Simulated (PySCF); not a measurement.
Gas-phase reaction: 2 SnH2 + 2 F + H2 ⇌ 2 SnH3F

Method: PySCF energies plus ideal-gas RRHO corrections (1 bar). † marks an energy on the PBE0/def2-TZVP geometry and frequencies; other levels use their own. Open shells (unrestricted): F (multiplicity 2); the rest are closed-shell singlets. Spin-orbit splitting is ignored; it lowers the true energy and changes the entropy of F. Sn: scalar-relativistic def2 core potential, no spin-orbit coupling. SnH2, SnH3F: computed as isolated molecules; such fragments, hydroxides, amides, oligomers or adducts are transient or little studied in the gas.

LDA/def2-TZVP† gives ΔH°(298 K) = -1152 kJ.

What do M06-2X/def2-TZVP†, r2SCAN/def2-TZVP†, PBE/def2-SVP give?

M06-2X/def2-TZVP†: -968 kJ; r2SCAN/def2-TZVP†: -964 kJ; PBE/def2-SVP: -949 kJ. For scale, ΔH°(298 K) is -1152 kJ at this level, -951 kJ at ωB97M-V/def2-TZVP†, and runs from -1152 to -655 kJ over the 18 levels computed.
